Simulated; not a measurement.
System: SiF, charge 1, singlet. SiF+ (parent SMILES F[Si], singlet).
B3LYP-D3(BJ)/def2-TZVP minimum from the program:
```
Si
F 1 1.5423
```
Charge +1, spin multiplicity 1.

Total energies in cc-pV(5+d)Z, 10 correlated electrons, 6 frozen orbitals. Open shells are spin-unrestricted; no spin-orbit coupling. Correlated methods leave the cores frozen. No relativity.

```
method    program  energy (Eh)  minus CCSDT(Q) (mEh)
--------  -------  -----------  --------------------
HF        unnamed   -388.17605                379.41
MP2       unnamed   -388.53731                 18.15
CCSD      unnamed   -388.54197                 13.49
CCSD(T)   unnamed   -388.55482                  0.64
CCSDT(Q)  unnamed   -388.55546                  0.00
```

Rough core times of the program's runs on a shared machine: CCSD(T) 30 s, CCSDT(Q) 30 min.
